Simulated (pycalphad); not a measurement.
**Effect of Zn content in Al-Zn-Sn**

Computed with pycalphad from the COST 507 light-alloy database (1999), at 1 atm. These are 1990s assessments: newer ones move some temperatures and phases. Amounts are mole fractions of atoms.

| alloy | liquidus (K) | first solid | solidus (K) | phases at 475 K |
|---|---|---|---|---|
| Al-0.57Zn-0.43Sn (at.%) | 928 | fcc | 498 | fcc 1.00, bct (Sn) under 0.01 |
| Al-0.76Zn-0.43Sn (at.%) | 928 | fcc | 497 | fcc 1.00, bct (Sn) under 0.01 |
| Al-1.14Zn-0.43Sn (at.%) | [?] | fcc | [?] | fcc 1.00, bct (Sn) under 0.01 |
| Al-1.52Zn-0.43Sn (at.%) | 925 | fcc | 492 | fcc 1.00, bct (Sn) under 0.01 |
| Al-3.04Zn-0.43Sn (at.%) | 919 | fcc | 483 | fcc 1.00, bct (Sn) under 0.01 |

Fill in the missing entries.


- Al-1.14Zn-0.43Sn (at.%), liquidus (K): 926
- Al-1.14Zn-0.43Sn (at.%), solidus (K): 494
